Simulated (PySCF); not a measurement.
Cl2GeH, SMILES [Cl][GeH][Cl] (connectivity only; charge and spin as stated), charge +1, multiplicity 1.

Geometry: r2SCAN-D4/def2-TZVP. The spin state was assumed, not searched. The isomer is the one that the SMILES or the coordinates give; other isomers of the formula were not compared.

These are PySCF with r2SCAN-D4/def2-TZVP values and carry that method's errors.

Frequencies are harmonic and unscaled.

Q: Estimate the vibrational spectrum. (An estimate is asked for; the answer gives what the named calculation found.)

A: 
| mode | ν (cm⁻¹) | IR (km/mol) | moving atoms (share of kinetic energy) |
|---|---|---|---|
| 1 | 157 | 5.7 | Cl 72 %, Ge 28 % |
| 2 | 452 | 0.7 | H 90 % |
| 3 | 485 | 15.4 | Cl 79 %, Ge 21 % |
| 4 | 543 | 83.5 | Cl 58 %, Ge 42 % |
| 5 | 680 | 29.3 | H 98 % |
| 6 | 2211 | 6.8 | H 99 % |
